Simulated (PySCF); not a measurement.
Gas-phase reaction: 3 H2O2 + 3 Cl2 = 2 O3 + 6 HCl

Energies from PySCF (xtb for GFN2), thermal terms from the rigid-rotor harmonic-oscillator model, ideal gas at 1 bar. Table values come from the NASA 1993 polynomials. After a fit of one offset per element over all species, the range-separated, M06-2X, PBE0/def2-QZVP and CCSD(T)/def2-TZVPP enthalpies, where run, lie to one side of the table for O3 (+19 kJ/mol): a fault of the table's entry, another state or a shared error of the levels is possible; this was not checked at source. † marks an energy on the PBE0/def2-TZVP geometry and frequencies; other levels use their own. CCSD(T) freezes the core. All species are closed-shell singlets. CCSD(T) isn't extrapolated to the basis-set limit. Strong static correlation: O3. Warning, large T1 diagnostic: O3 (CCSD(T)/def2-SVP†). Warning, point group unlike the PBE0 one: H2O2 (GFN2-xTB).

Levels: a) PBE0/def2-SVP†; b) PBE/def2-TZVP†; c) CCSD(T)/def2-SVP†; d) GFN2-xTB; e) M06-2X/def2-TZVP†.

Question: Order the levels by the distance of their ΔH°(298 K) from the table for this reaction, closest first.

Answer: a (-26 kJ), b (-63 kJ), c (-105 kJ), e (+137 kJ), d (+398 kJ)

The table gives 139 kJ. The order holds for this reaction alone, and for the 1993 entries, some of which have been revised since.
